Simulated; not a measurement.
Input for the program: U-CCSD(T)/def2-TZVPP on NaMg, 2S+1 = 2, a spin state set in the input, which need not be the lowest, a point of a bond scan (R = 3.421 Å).

Input for the program:
```yaml
crystal:
  periodic: [false, false, false]
  atoms:
    - {symbol: Na, position_ang: [0.00000000, 0.00000000, 0.00000000]}
    - {symbol: Mg, position_ang: [0.00000000, 0.00000000, 3.42064700]}
basis:
  gaussian:
    orbitals: def2-TZVPP
    pivot_positions_ang: [[0.00000000, 0.00000000, 0.00000000], [0.00000000, 0.00000000, 3.42064700]]
magnetization: {spin_polarized: true, initial_magnetization: 1}
correlation: {method: ccsd_t, electrons: valence}
output: {orbitals: {seedname: ./end}}
```

Program output:

```
WARN dft: RAYON_NUM_THREADS=1 ignored (pool sized by the plan → 1); use --threads N
Functional definition: HF
integrals: 0.05 GiB planned
601 factors; integrals over basis functions are off by at most 2.5e-4 eV
mean field: 0.14 GiB planned
mean field evaluation 1: about -9835.5271 eV, gradient 1.8e0 eV
mean field evaluation 2: about -9835.5293 eV, gradient 1.8e0 eV
mean field evaluation 4: about -9835.7020 eV, gradient 4.9e-1 eV
mean field evaluation 8: about -9835.7311 eV, gradient 1.4e-1 eV
mean field evaluation 16: about -9835.5271 eV, gradient 1.8e0 eV
mean field evaluation 32: about -9835.7332 eV, gradient 1.6e-3 eV
mean field evaluation 64: about -9835.7312 eV, gradient 1.3e-1 eV
mean field evaluation 96: about -9834.3761 eV, gradient 7.8e-2 eV
mean field evaluation 128: about -9834.0395 eV, gradient 1.8e-3 eV
mean field evaluation 160: about -9833.1004 eV, gradient 7.5e-2 eV
mean field evaluation 192: about -9832.9848 eV, gradient 1.8e-1 eV
mean field evaluation 224: about -9832.6023 eV, gradient 9.2e-2 eV
mean field evaluation 256: about -9833.5206 eV, gradient 1.1e-4 eV
mean field -9835.73321931 eV, -361.4565289103 hartree, gradient 2.4e-6 eV, S^2 0.841774; 12 other end points of the search recorded, 0 dependent functions left out
determinant -9835.73321931 eV, -361.4565289103 hartree, with singles and doubles -9845.89014693 eV, -361.8297891157 hartree
determinant -9834.37639360 eV, -361.4066664851 hartree, with singles and doubles -9844.60021273 eV, -361.7823849081 hartree
determinant -9834.03952547 eV, -361.3942868097 hartree, with singles and doubles -9844.26099076 eV, -361.7699187307 hartree
determinant -9833.52056216 eV, -361.3752152596 hartree, with singles and doubles -9843.70277763 eV, -361.7494047767 hartree
determinant -9833.10059483 eV, -361.3597817449 hartree, with singles and doubles -9843.28382796 eV, -361.7340086602 hartree
determinant -9832.98311354 eV, -361.3554643872 hartree, with singles and doubles -9842.95302579 eV, -361.7218519045 hartree
determinant -9835.73321931 eV, -361.4565289103 hartree, with singles and doubles -9845.89247587 eV, -361.8298747027 hartree
determinant -9834.37639360 eV, -361.4066664851 hartree, with singles and doubles -9844.58830695 eV, -361.7819473787 hartree
determinant -9834.03952547 eV, -361.3942868097 hartree, with singles and doubles -9844.25330110 eV, -361.7696361408 hartree
determinant -9833.52056216 eV, -361.3752152596 hartree, with singles and doubles -9843.73117948 eV, -361.7504485252 hartree
2 core orbitals not correlated
reference -9835.73321931 eV, -361.4565289103 hartree; 10, 9 occupied and 52, 53 virtual orbitals, 601 factors
second order -9.56671023 eV of doubles, -0.00000000 eV of singles
coupled cluster: 0.24 GiB planned
cycle   1  -10.15872317 eV  change    5.3e-4 eV  update   1.3e-3
cycle   2  -10.15903660 eV  change   -3.1e-4 eV  update   9.4e-4
cycle   3  -10.15894451 eV  change    9.2e-5 eV  update   4.0e-4
cycle   4  -10.15887111 eV  change    7.3e-5 eV  update   2.1e-4
cycle   5  -10.15908290 eV  change   -2.1e-4 eV  update   7.2e-5
cycle   6  -10.15912082 eV  change   -3.8e-5 eV  update   3.1e-5
cycle   7  -10.15910005 eV  change    2.1e-5 eV  update   1.6e-5
cycle   8  -10.15909266 eV  change    7.4e-6 eV  update   8.0e-6
coupled cluster: 0.24 GiB planned
perturbative correction -0.13515908 eV, -0.0049670046 hartree
Total energy: -9846.02747105 eV, -361.8348356841 hartree
```

The calculation finished and met its thresholds.

Cost: very roughly 21 core-seconds.
